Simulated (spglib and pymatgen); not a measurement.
```yaml
crystal:
  lattice:
    - [5.67218, 0.00000, 0.00000]
    - [0.00000, 7.04805, 0.00000]
    - [-0.16021, 0.00000, 9.76512]
  atoms:
    - { symbol: K, position: [0.23790, 0.25000, 0.92130] }
    - { symbol: K, position: [0.76210, 0.75000, 0.07870] }
    - { symbol: K, position: [0.74140, 0.00870, 0.73070] }
    - { symbol: K, position: [0.25860, 0.99130, 0.26930] }
    - { symbol: K, position: [0.25860, 0.50870, 0.26930] }
    - { symbol: K, position: [0.74140, 0.49130, 0.73070] }
    - { symbol: Mn, position: [0.22510, 0.75000, 0.63620] }
    - { symbol: Mn, position: [0.77490, 0.25000, 0.36380] }
    - { symbol: P, position: [0.28520, 0.25000, 0.57760] }
    - { symbol: P, position: [0.71480, 0.75000, 0.42240] }
    - { symbol: C, position: [0.25840, 0.75000, 0.91780] }
    - { symbol: C, position: [0.74160, 0.25000, 0.08220] }
    - { symbol: O, position: [0.73280, 0.25000, 0.94930] }
    - { symbol: O, position: [0.26720, 0.75000, 0.05070] }
    - { symbol: O, position: [0.05610, 0.75000, 0.85190] }
    - { symbol: O, position: [0.94390, 0.25000, 0.14810] }
    - { symbol: O, position: [0.45080, 0.75000, 0.84630] }
    - { symbol: O, position: [0.54920, 0.25000, 0.15370] }
    - { symbol: O, position: [0.23910, 0.07050, 0.66710] }
    - { symbol: O, position: [0.76090, 0.92950, 0.33290] }
    - { symbol: O, position: [0.76090, 0.57050, 0.33290] }
    - { symbol: O, position: [0.23910, 0.42950, 0.66710] }
    - { symbol: O, position: [0.54950, 0.25000, 0.53360] }
    - { symbol: O, position: [0.45050, 0.75000, 0.46640] }
    - { symbol: O, position: [0.87570, 0.75000, 0.55270] }
    - { symbol: O, position: [0.12430, 0.25000, 0.44730] }
```

Question: Write the same structure as an XYZ file.

Answer: 
```xyz
26
Lattice="5.6722 0.0000 0.0000 0.0000 7.0480 0.0000 -0.1602 0.0000 9.7651" Properties=species:S:1:pos:R:3 pbc="T T T"
K      1.2018     1.7620     8.9966
K      4.3102     5.2860     0.7685
K      4.0883     0.0613     7.1354
K      1.4237     6.9867     2.6297
K      1.4237     3.5853     2.6297
K      4.0883     3.4627     7.1354
Mn     1.1749     5.2860     6.2126
Mn     4.3371     1.7620     3.5525
P      1.5252     1.7620     5.6403
P      3.9868     5.2860     4.1248
C      1.3187     5.2860     8.9624
C      4.1933     1.7620     0.8027
O      4.0045     1.7620     9.2700
O      1.5075     5.2860     0.4951
O      0.1817     5.2860     8.3189
O      5.3302     1.7620     1.4462
O      2.4214     5.2860     8.2642
O      3.0905     1.7620     1.5009
O      1.2493     0.4969     6.5143
O      4.2626     6.5512     3.2508
O      4.2626     4.0209     3.2508
O      1.2493     3.0271     6.5143
O      3.0314     1.7620     5.2107
O      2.4806     5.2860     4.5545
O      4.8786     5.2860     5.3972
O      0.6334     1.7620     4.3679
```

Coordinates from mp-1178149 of the Materials Project (computed, not measured). (spglib and pymatgen; tolerance 0.01 Å.)
